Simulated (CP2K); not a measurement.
Worked example: self-consistent single point of TiPd (P1, 2 atoms in the cell) in CP2K

Method of the run: LDA (Pade form), GPW, DZVP-MOLOPT-SR-GTH basis, GTH-PADE potentials (GTH_POTENTIALS) (CP2K 2026.2).

Input:

```
&GLOBAL
  PROJECT tipd
  RUN_TYPE ENERGY_FORCE
  PRINT_LEVEL MEDIUM
&END GLOBAL
&FORCE_EVAL
  METHOD Quickstep
  STRESS_TENSOR ANALYTICAL
  &DFT
    BASIS_SET_FILE_NAME BASIS_MOLOPT
    POTENTIAL_FILE_NAME GTH_POTENTIALS
    &QS
      METHOD GPW
      EPS_DEFAULT 1E-11
    &END QS
    &MGRID
      CUTOFF 600
      REL_CUTOFF 50
      NGRIDS 5
    &END MGRID
    &SCF
      SCF_GUESS ATOMIC
      EPS_SCF 1E-6
      MAX_SCF 100
      ADDED_MOS 6
      &DIAGONALIZATION
        ALGORITHM STANDARD
      &END DIAGONALIZATION
      &MIXING
        METHOD BROYDEN_MIXING
        ALPHA 0.2
        NBUFFER 12
      &END MIXING
      &SMEAR ON
        METHOD FERMI_DIRAC
        ELECTRONIC_TEMPERATURE [K] 1160.45
      &END SMEAR
    &END SCF
    &KPOINTS
      SCHEME MONKHORST-PACK 8 8 6
    &END KPOINTS
    &XC
      &XC_FUNCTIONAL PADE
      &END XC_FUNCTIONAL
    &END XC
    &PRINT
      &MO
        EIGENVALUES T
        OCCUPATION_NUMBERS T
        NDIGITS 8
        FILENAME mo
        &EACH
          QS_SCF 0
        &END EACH
        ADD_LAST NUMERIC
      &END MO
      &MULLIKEN ON
      &END MULLIKEN
    &END PRINT
  &END DFT
  &SUBSYS
    &CELL
      A 2.81471000 0.00000000 0.00000000
      B 0.00000000 2.81471000 0.00000000
      C 0.00000000 0.00000000 3.86576000
      PERIODIC XYZ
    &END CELL
    &COORD
      Ti       0.01508685    -0.00937017    -0.02908598
      Pd       1.39226815     1.41672517     1.96196598
    &END COORD
    &KIND Ti
      BASIS_SET DZVP-MOLOPT-SR-GTH
      POTENTIAL GTH-PADE-q12
    &END KIND
    &KIND Pd
      BASIS_SET DZVP-MOLOPT-SR-GTH
      POTENTIAL GTH-PADE-q18
    &END KIND
  &END SUBSYS
  &PRINT
    &FORCES ON
    &END FORCES
    &STRESS_TENSOR ON
    &END STRESS_TENSOR
  &END PRINT
&END FORCE_EVAL
```

Log, with long lists cut:

```
 GLOBAL| Method name                                                        CP2K
 GLOBAL| Project name                                                       tipd
 GLOBAL| Run type                                                   ENERGY_FORCE

 CELL| Volume [angstrom^3]:                                            30.626841
 CELL| Vector a [angstrom]:       2.815     0.000     0.000   |a| =     2.814710
 CELL| Vector b [angstrom]:       0.000     2.815     0.000   |b| =     2.814710
 CELL| Vector c [angstrom]:       0.000     0.000     3.866   |c| =     3.865760
 CELL| Angle (b,c), alpha [degree]:                                    90.000000
 CELL| Angle (a,c), beta  [degree]:                                    90.000000
 CELL| Angle (a,b), gamma [degree]:                                    90.000000
 CELL| Numerically orthorhombic:                                             YES
 CELL| Periodicity                                                           XYZ

 DFT| Spin restricted Kohn-Sham (RKS) calculation                            RKS
 DFT| Multiplicity                                                             1
 DFT| Number of spin states                                                    1
 DFT| Charge                                                                   0
 DFT| XC density smoothing                                                  NONE
 DFT| XC derivatives                                                          PW

 QS| Method:                                                                 GPW
 QS| Density plane wave grid type                        NON-SPHERICAL FULLSPACE
 QS| Number of grid levels:                                                    5
 QS| Density cutoff [a.u.]:                                                300.0
 QS| Multi grid cutoff [a.u.]: 1) grid level                               300.0
   [... lines left out ...]
 BRILLOUIN| Wavefunction type                                            COMPLEX
 BRILLOUIN| List of Kpoints [2 Pi/Bohr]                                      192
 BRILLOUIN| Number           Weight            X              Y              Z
 BRILLOUIN|     1           0.00521       -0.43750       -0.43750       -0.41667
 BRILLOUIN|     2           0.00521       -0.43750       -0.43750       -0.25000
 BRILLOUIN|     3           0.00521       -0.43750       -0.43750       -0.08333
   [... 189 lines left out ...]
 *******************************************************************************

 Extrapolation method: initial_guess

 Re-scaling the density matrix to get the right number of electrons
                  # Electrons              Trace(P)               Scaling factor
                           30                30.000                        1.000

 Number of electrons:                                                         30
 Number of occupied orbitals:                                                 15
 Number of molecular orbitals:                                                21

 Number of orbital functions:                                                 51
 Number of independent orbital functions:                                     51
 SCF WAVEFUNCTION OPTIMIZATION

  Step     Update method      Time    Convergence         Total energy    Change
     1 NoMix/Diag. 0.20E+00      -     1.70046939      -185.7268211350 -1.86E+02
     2 Broy./Diag. 0.20E+00      -     0.96120075      -189.7252350186 -4.00E+00
     3 Broy./Diag. 0.20E+00      -     0.29873826      -185.3730657903  4.35E+00
     4 Broy./Diag. 0.20E+00      -     0.30234826      -185.5758248277 -2.03E-01
     5 Broy./Diag. 0.20E+00      -     0.20391076      -185.5509141481  2.49E-02
     6 Broy./Diag. 0.20E+00      -     0.00661261      -184.9304034313  6.21E-01
     7 Broy./Diag. 0.20E+00      -     0.00446454      -185.1074974624 -1.77E-01
   [... 5 lines left out ...]
    13 Broy./Diag. 0.20E+00      -     0.00005799      -185.1370504919  7.22E-05
    14 Broy./Diag. 0.20E+00      -     0.00001927      -185.1371684181 -1.18E-04
    15 Broy./Diag. 0.20E+00      -     0.00000112      -185.1372185638 -5.01E-05
    16 Broy./Diag. 0.20E+00      -     0.00000284      -185.1372140546  4.51E-06
    17 Broy./Diag. 0.20E+00      -     0.00000004      -185.1372059940  8.06E-06
  *** SCF run converged in    17 steps ***

  Electronic density on regular grids:        -30.0000000000        0.0000000000
  Core density on regular grids:               29.9999999999       -0.0000000001
  Total charge density on r-space grids:       -0.0000000001
  Total charge density g-space grids:          -0.0000000001

  Overlap energy of the core charge distribution:               0.00000000000000
  Self energy of the core charge distribution:               -329.82276809710942
  Core Hamiltonian energy:                                     80.18196654717400
  Hartree energy:                                              84.13647840772693
  Exchange-correlation energy:                                -19.63046556934888
  Electronic entropic energy:                                  -0.00241728246479
  Fermi energy:                                                 0.49875039344732

  Total energy:                                              -185.13720599403084
  Total energy (extrapolated to T->0):                       -185.13599735279846

                     Mulliken Population Analysis

 #  Atom  Element  Kind  Atomic population                           Net charge
       1     Ti       1         11.564913                              0.435087
       2     Pd       2         18.435087                             -0.435087
 # Total charge                             30.000000                 -0.000000

 ENERGY| Total FORCE_EVAL ( QS ) energy [hartree]           -185.137205598441938

 FORCES| Atomic forces [hartree/bohr]
 FORCES|   Atom     x               y               z               |f|
 FORCES|      1 -1.36794583E-03  8.49269493E-04  5.25223342E-03   5.49349528E-03
 FORCES|      2  1.36531865E-03 -8.46803108E-04 -5.25396588E-03   5.49411758E-03
 FORCES| Sum    -2.62717845E-06  2.46638531E-06 -1.73245944E-06
 FORCES| Total atomic force                                       3.99831700E-06

 STRESS| Analytical stress tensor [bar]
 STRESS|                        x                   y                   z
 STRESS|      x       -1.07105091104E+05   4.11129362509E+01  -1.12443500434E+03
 STRESS|      y        4.11129362509E+01  -1.07010189351E+05   6.98614237993E+02
 STRESS|      z       -1.12443500434E+03   6.98614237993E+02  -1.33551737355E+05
 STRESS| 1/3 Trace                                            -1.15889005937E+05
```

The run converged in 17 iterations.

The starting cell comes from a database of computed structures (which also holds hypothetical and non-ambient phases and stackings), without a prior relaxation at this level. Its atoms were displaced at random from the sites of space group no. 123. Spin polarisation is off. Values carry the incompleteness of an atom-centred basis. With a pressure of about -12 GPa the cell is away from its equilibrium volume at this level.

Cost on one core of a shared machine: roughly 2 min.
